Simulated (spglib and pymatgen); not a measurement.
This cell was written in a non-standard basis with a shifted origin.

```yaml
crystal:
  lattice:
    - [0.00000, 4.01070, -7.66861]
    - [-4.01070, 0.00000, 0.00000]
    - [4.01070, 4.01070, 7.66861]
  atoms:
    - { symbol: Dy, position: [0.21348, 0.50414, 0.61355] }
    - { symbol: Dy, position: [0.81299, 0.90463, 0.51404] }
    - { symbol: Dy, position: [0.71348, 0.00414, 0.11355] }
    - { symbol: Dy, position: [0.31299, 0.40463, 0.01404] }
    - { symbol: Si, position: [0.00610, 0.71151, 0.82092] }
    - { symbol: Si, position: [0.52036, 0.19725, 0.80666] }
    - { symbol: Si, position: [0.50610, 0.21151, 0.32092] }
    - { symbol: Si, position: [0.02036, 0.69725, 0.30666] }
    - { symbol: Ti, position: [0.13823, 0.07938, 0.18879] }
    - { symbol: Ti, position: [0.88823, 0.32938, 0.93879] }
    - { symbol: Ti, position: [0.63823, 0.57938, 0.68879] }
    - { symbol: Ti, position: [0.38823, 0.82938, 0.43879] }
```

Problem. Find the space group, the conventional cell and the occupied Wyckoff positions.

Solution. Tetragonal, point group 4/mmm, Pearson symbol tP6; the primitive cell holds 6 atoms. Sites, in one of the equivalent choices of origin:

Space group P4/nmm, origin choice 1 (No. 129); a = b = 4.011 Å, c = 7.669 Å, α = β = γ = 90.00°

```tsv
atom	site	symmetry	x	y	z
Dy	2c	4mm	0.0000	0.5000	0.3495
Ti	2a	-4m2	0.0000	0.0000	0.0000
Si	2c	4mm	0.5000	0.0000	0.2357
```

The structure is the DFT-relaxed one (GGA, GGA+U or r2SCAN) of Materials Project entry mp-20954. Analysis: spglib and pymatgen, 0.01 Å.
